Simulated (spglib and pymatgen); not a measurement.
NaS2: a form to analyse

```cif
data_Na16S32
_chemical_formula_sum 'Na16 S32'
_space_group_name_H-M_alt 'I-42d'
_space_group_IT_number 122
_space_group_name_Hall 'I -4 2bw'
_cell_length_a 9.58069
_cell_length_b 9.58069
_cell_length_c 11.66195
_cell_angle_alpha 90.000
_cell_angle_beta 90.000
_cell_angle_gamma 90.000
loop_
_atom_site_label
_atom_site_type_symbol
_atom_site_symmetry_multiplicity
_atom_site_Wyckoff_symbol
_atom_site_fract_x
_atom_site_fract_y
_atom_site_fract_z
_atom_site_occupancy
Na1 Na 8 c 0.00000 0.00000 0.17198 1
Na2 Na 8 d 0.25000 0.22741 0.37500 1
S1 S 16 e 0.24807 0.03224 0.04590 1
S2 S 16 e 0.38379 0.14650 0.14789 1
```

**Question.** Which lines does a powder of this crystal give with Mo Kα radiation (λ = 0.71073 Å)?

**Answer.** Simulated powder pattern, Mo Kα, λ = 0.71073 Å (kinematic, ideal powder, no thermal factors, no anomalous dispersion; the 30 strongest lines at most, above 1 %, up to 2θ = 45°):

```tsv
2θ (°)	d (Å)	I/Imax (%)	hkl
9.22	4.419	15	(112)
10.14	4.022	46	(211)
11.02	3.701	14	(202)
11.32	3.602	26	(103)
13.25	3.080	39	(301)
14.00	2.915	14	(004)
14.18	2.879	100	(213)
15.19	2.688	90	(312)
17.06	2.395	7.4	(400)
17.94	2.279	38	(411)
18.51	2.210	28	(224)
18.65	2.194	31	(323)
19.98	2.049	7.8	(215)
20.36	2.011	16	(422)
21.67	1.891	7.4	(501)+(431)
21.75	1.884	8.0	(305)
22.76	1.801	17	(206)
22.92	1.788	11	(512)
23.39	1.753	7.8	(325)
24.22	1.694	29	(440)
24.93	1.646	11	(415)
24.98	1.643	11	(530)
25.09	1.636	17	(316)
25.38	1.618	19	(523)
28.18	1.460	20	(613)
28.58	1.439	7.1	(426)
30.50	1.351	20	(516)
30.66	1.344	8.4	(624)
30.74	1.341	9.2	(633)
38.67	1.073	7.8	(439)+(509)
```

Structure: Materials Project mp-12180, relaxed with DFT. By spglib and pymatgen, symprec 0.01 Å.
